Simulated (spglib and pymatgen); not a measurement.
Space group Fm-3m (No. 225); a = 12.4343 Å, b = 12.4343 Å, c = 12.4343 Å, α = 90.00°, β = 90.00°, γ = 90.00°

| atom | site | symmetry | x | y | z |
|---|---|---|---|---|---|
| Zr | 24e | 4m.m | 0.0000 | 0.0000 | 0.3047 |
| Ga | 32f | .3m | 0.1219 | 0.1219 | 0.1219 |
| Ga | 32f | .3m | 0.3427 | 0.3427 | 0.3427 |
| Rh | 4a | m-3m | 0.0000 | 0.0000 | 0.0000 |
| Rh | 24d | m.mm | 0.0000 | 0.2500 | 0.2500 |

Primitive lattice vectors (Å):
```
0.0000  6.2171  6.2171
6.2171  0.0000  6.2171
6.2171  6.2171  0.0000
```

Q: Compute the reciprocal basis b1, b2, b3 (a_i·b_j = 2π δ_ij).

A: rows in 1/Å:
```
-0.5053   0.5053   0.5053
 0.5053  -0.5053   0.5053
 0.5053   0.5053  -0.5053
```

Zone volume 0.5161 Å⁻³.

Q: How many irreducible k-points remain of a Γ-centred 6×6×6 mesh, with time reversal?

A: 16 of 216.

Coordinates from mp-1193205 of the Materials Project (computed, not measured). By spglib and pymatgen, symprec 0.01 Å.
